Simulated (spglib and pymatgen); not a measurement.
Simulated powder pattern, Cu Kα, λ = 1.54184 Å (kinematic, ideal powder, no thermal factors, no anomalous dispersion; the 14 strongest lines at most, above 1 %, up to 2θ = 90°):

```tsv
2θ (°)	I/Imax (%)
28.15	100
30.10	45
31.12	80
35.55	25
37.07	16
37.17	31
38.76	24
43.10	13
43.21	14
45.91	16
52.30	24
56.43	21
59.38	32
59.41	14
```

### Question
Which structure gives this pattern?
A) TbCoC2, Amm2 (No. 38), a = 3.5906 Å, b = 4.4766 Å, c = 5.9772 Å, α = β = γ = 90.00°
B) Tb2FeC4, Ibam (No. 72), a = 7.4927 Å, b = 9.7009 Å, c = 5.0500 Å, α = β = γ = 90.00°
C) TbRh3C, Pm-3m (No. 221), a = b = c = 4.1554 Å, α = β = γ = 90.00°
D) Tb(FeB)2, I4/mmm (No. 139), a = b = 3.4612 Å, c = 10.0208 Å, α = β = γ = 90.00°

### Answer
B, Tb2FeC4, Ibam (No. 72), a = 7.4927 Å, b = 9.7009 Å, c = 5.0500 Å, α = β = γ = 90.00°

Other candidates: TbRh3C, DFT-relaxed, Materials Project mp-542103; Tb(FeB)2, DFT-relaxed, Materials Project mp-12075; TbCoC2, DFT-relaxed, Materials Project mp-5106.

Coordinates from mp-1104152 of the Materials Project (computed, not measured). By spglib and pymatgen, symprec 0.01 Å.
